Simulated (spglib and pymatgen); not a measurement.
## K$_{4}$ZnBi$_{2}$ in C222₁

Space group C222₁ (No. 20); a = 6.2187 Å, b = 10.5976 Å, c = 17.5519 Å, α = β = γ = 90.00°

```
atom  site  symmetry       x       y       z
----  ----  --------  ------  ------  ------
K       8c         1  0.0616  0.1663  0.1031
K       4a       2..  0.5666  0.0000  0.0000
K       4b       .2.  0.0000  0.5010  0.2500
Zn      4b       .2.  0.0000  0.1647  0.7500
Bi      8c         1  0.0671  0.8302  0.1062
```

Expand the sites to the full conventional cell.

28 atoms, in fractional coordinates:

| atom | x | y | z |
|---|---|---|---|
| K | 0.0616 | 0.1663 | 0.1031 |
| K | 0.0616 | 0.8337 | 0.8969 |
| K | 0.4384 | 0.3337 | 0.6031 |
| K | 0.4384 | 0.6663 | 0.3969 |
| K | 0.5616 | 0.3337 | 0.8969 |
| K | 0.5616 | 0.6663 | 0.1031 |
| K | 0.9384 | 0.1663 | 0.3969 |
| K | 0.9384 | 0.8337 | 0.6031 |
| K | 0.0666 | 0.5000 | 0.0000 |
| K | 0.4334 | 0.0000 | 0.5000 |
| K | 0.5666 | 0.0000 | 0.0000 |
| K | 0.9334 | 0.5000 | 0.5000 |
| K | 0.0000 | 0.4990 | 0.7500 |
| K | 0.0000 | 0.5010 | 0.2500 |
| K | 0.5000 | 0.0010 | 0.2500 |
| K | 0.5000 | 0.9990 | 0.7500 |
| Zn | 0.0000 | 0.1647 | 0.7500 |
| Zn | 0.0000 | 0.8353 | 0.2500 |
| Zn | 0.5000 | 0.3353 | 0.2500 |
| Zn | 0.5000 | 0.6647 | 0.7500 |
| Bi | 0.0671 | 0.1698 | 0.8938 |
| Bi | 0.0671 | 0.8302 | 0.1062 |
| Bi | 0.4329 | 0.3302 | 0.3938 |
| Bi | 0.4329 | 0.6698 | 0.6062 |
| Bi | 0.5671 | 0.3302 | 0.1062 |
| Bi | 0.5671 | 0.6698 | 0.8938 |
| Bi | 0.9329 | 0.1698 | 0.6062 |
| Bi | 0.9329 | 0.8302 | 0.3938 |

Structure: Materials Project mp-1103566, relaxed with DFT. (spglib and pymatgen; tolerance 0.01 Å.)
